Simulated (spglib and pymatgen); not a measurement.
# Sc2C: one structure

Given:

```
CELL_PARAMETERS angstrom
      3.33284     0.00000     0.00000
     -1.66642     2.88632     0.00000
      0.00000     0.00000     5.64987
ATOMIC_POSITIONS crystal
  Sc 0.66667 0.33333 0.71756
  Sc 0.33333 0.66667 0.28244
  C  0.00000 0.00000 0.50000
```

What is the symmetry of this crystal? Give space group, standard cell and sites.

Trigonal, point group -3m, Pearson symbol hP3; the primitive cell holds 3 atoms. Sites, in one of the equivalent choices of origin:

Space group P-3m1 (No. 164); a = 3.3328 Å, b = 3.3328 Å, c = 5.6499 Å, α = 90.00°, β = 90.00°, γ = 120.00°

```json
[
 {"atom": "Sc", "site": "2d", "symmetry": "3m.", "x": "0.3333", "y": "0.6667", "z": "0.2824"},
 {"atom": "C", "site": "1b", "symmetry": "-3m.", "x": "0.0000", "y": "0.0000", "z": "0.5000"}
]
```

Coordinates from mp-29941 of the Materials Project (computed, not measured). By spglib and pymatgen, symprec 0.01 Å.
